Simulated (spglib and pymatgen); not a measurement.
Space group P-1 (No. 2); a = 4.9629 Å, b = 5.0613 Å, c = 5.2885 Å, α = 62.54°, β = 89.78°, γ = 61.64°

| atom | site | symmetry | x | y | z |
|---|---|---|---|---|---|
| Ti | 1f | -1 | 0.5000 | 0.0000 | 0.5000 |
| Cu | 1a | -1 | 0.0000 | 0.0000 | 0.0000 |
| F | 2i | 1 | 0.1382 | 0.1173 | 0.2506 |
| F | 2i | 1 | 0.2491 | 0.1237 | 0.7442 |
| F | 2i | 1 | 0.4012 | 0.4567 | 0.2707 |

**Question.** Expand the sites to the full conventional cell.

**Answer.** 8 atoms, in fractional coordinates:

```
atom       x       y       z
----  ------  ------  ------
Ti    0.5000  0.0000  0.5000
Cu    0.0000  0.0000  0.0000
F     0.1382  0.1173  0.2506
F     0.8618  0.8827  0.7494
F     0.2491  0.1237  0.7442
F     0.7509  0.8763  0.2558
F     0.4012  0.4567  0.2707
F     0.5988  0.5433  0.7293
```

The structure is the DFT-relaxed one (GGA, GGA+U or r2SCAN) of Materials Project entry mp-1025502. Analysis: spglib and pymatgen, 0.01 Å.
